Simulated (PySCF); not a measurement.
C₅H₂O₅.

```xyz
12

O      2.4691    -0.3319     0.0000
C      1.2868    -0.0840     0.0000
C      0.2206    -1.0973     0.0000
O      0.4941    -2.4044     0.0000
C     -1.0262    -0.5416     0.0000
O     -2.2031    -1.1564     0.0000
C     -0.9382     0.9458     0.0000
O     -1.8426     1.7348     0.0000
C      0.5724     1.2751     0.0000
O      1.0717     2.3611     0.0000
H      1.4621    -2.4982     0.0000
H     -2.0679    -2.1152     0.0000
```

Geometry optimised at ωB97X-D3(BJ)/def2-SVP. Other conformers were not sampled.

Method: PBE/pcSseg-1 run with PySCF. Non-relativistic, no solvent.

Q: Give the absolute GIAO shielding of each atom: isotropic value and principal components (ppm). (Estimate from the structure and the level; the computed values follow.)

A: 
| atom | σ(iso) | σ11 | σ22 | σ33 | span |
|---|---|---|---|---|---|
| O1 | -258.4 | -968.9 | -229.3 | 422.9 | 1391.9 |
| C2 | -3.8 | -83.0 | -13.9 | 85.6 | 168.6 |
| C3 | 23.6 | -49.0 | 6.6 | 113.2 | 162.2 |
| O4 | 230.1 | 147.9 | 191.8 | 350.7 | 202.8 |
| C5 | 21.9 | -67.0 | 24.2 | 108.6 | 175.7 |
| O6 | 195.8 | 96.0 | 179.6 | 311.7 | 215.7 |
| C7 | -2.1 | -71.6 | -13.5 | 78.8 | 150.4 |
| O8 | -328.2 | -1091.9 | -312.3 | 419.4 | 1511.3 |
| C9 | -21.3 | -75.2 | -63.4 | 74.7 | 149.9 |
| O10 | -422.8 | -1298.2 | -371.8 | 401.5 | 1699.7 |
| H11 | 25.4 | 17.0 | 23.4 | 35.7 | 18.7 |
| H12 | 26.4 | 18.5 | 27.2 | 33.5 | 15.0 |
